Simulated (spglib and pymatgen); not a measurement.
## Sr(TbSe₂)₂ structure problem

This cell was written in a non-standard basis with a shifted origin.

```xyz
28
Lattice="5.1599 1.5235 13.9983 -0.9243 -14.1021 -14.1906 -5.4929 11.0168 -15.2403" Properties=species:S:1:pos:R:3 pbc="T T T"
Se     0.8935     0.8750    -2.1168
Se    -1.6068    -6.2422   -14.7557
Se    -3.5164    -5.3689   -19.9750
Se    -3.0375     1.0504   -12.8171
Se     0.3306   -11.9895    -9.3305
Se    -0.2607    -8.4353   -11.0346
Se    -5.1539     4.4531   -18.6666
Se    -1.2035     3.0290    -7.8803
Se     0.7338    -2.7183    -2.4551
Se    -1.7665    -9.8355   -15.0940
Se     2.6435    -3.5916     2.7641
Se     0.3442    -2.8931    -9.5373
Se    -0.6122    -0.5252    -6.1762
Se     2.1645   -10.0109    -4.3937
Se    -1.5501     6.4728    -8.9156
Se    -1.2119    -2.3969   -13.7845
Sr     2.8194    -0.1691     3.1512
Sr    -2.9748    -2.2603   -18.5845
Sr    -3.3910     4.3165   -13.8666
Sr     1.4675    -7.2680    -6.3637
Tb     0.4646     3.4394    -3.3526
Tb     0.0571    -5.6690   -10.2442
Tb     3.8224   -10.8765     0.1401
Tb     1.2972   -11.4077    -6.7161
Tb    -0.9300    -3.2916    -6.9666
Tb    -2.1702     2.4472   -10.4948
Tb    -2.5890    -6.2359   -17.4284
Tb     1.7161    -2.7247     0.2176
```

Reduce this cell to its standard setting and name the space group.

Orthorhombic, point group mmm, Pearson symbol oP28; the primitive cell holds 28 atoms. Sites, in one of the equivalent choices of origin:

Space group Pnma (No. 62); a = 12.606 Å, b = 4.158 Å, c = 14.997 Å, α = 90.00°, β = 90.00°, γ = 90.00°

```json
[
 {"atom": "Sr", "site": "4c", "symmetry": ".m.", "x": "0.2415", "y": "0.2500", "z": "0.3357"},
 {"atom": "Tb", "site": "4c", "symmetry": ".m.", "x": "0.0651", "y": "0.2500", "z": "0.1105"},
 {"atom": "Tb", "site": "4c", "symmetry": ".m.", "x": "0.0820", "y": "0.2500", "z": "0.5987"},
 {"atom": "Se", "site": "4c", "symmetry": ".m.", "x": "0.2065", "y": "0.7500", "z": "0.1740"},
 {"atom": "Se", "site": "4c", "symmetry": ".m.", "x": "0.1309", "y": "0.7500", "z": "0.4707"},
 {"atom": "Se", "site": "4c", "symmetry": ".m.", "x": "0.4748", "y": "0.2500", "z": "0.2156"},
 {"atom": "Se", "site": "4c", "symmetry": ".m.", "x": "0.0885", "y": "0.2500", "z": "0.9216"}
]
```

Coordinates from mp-1193917 of the Materials Project (computed, not measured). (spglib and pymatgen; tolerance 0.01 Å.)
